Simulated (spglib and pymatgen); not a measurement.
# Rb2MgF4 in I4/mmm

Space group I4/mmm (No. 139); a = b = 4.0447 Å, c = 13.7717 Å, α = β = γ = 90.00°

```csv
atom,site,symmetry,x,y,z
Rb,4e,4mm,0.0000,0.0000,0.3508
Mg,2a,4/mmm,0.0000,0.0000,0.0000
F,4c,mmm.,0.0000,0.5000,0.0000
F,4e,4mm,0.0000,0.0000,0.1450
```

Do the factor-group analysis of the Γ-point phonons.

Point group 4/mmm, 7 atoms in the primitive cell, 21 modes. Γ = 2A1g + 2Eg + 4A2u + B2u + 5Eu. Acoustic: A2u + Eu. IR active: 3A2u + 4Eu. Raman active: 2A1g + 2Eg. Silent: B2u. (Labels as in phonopy's character tables, standard setting.)

Structure: Materials Project mp-8861, relaxed with DFT. By spglib and pymatgen, symprec 0.01 Å.
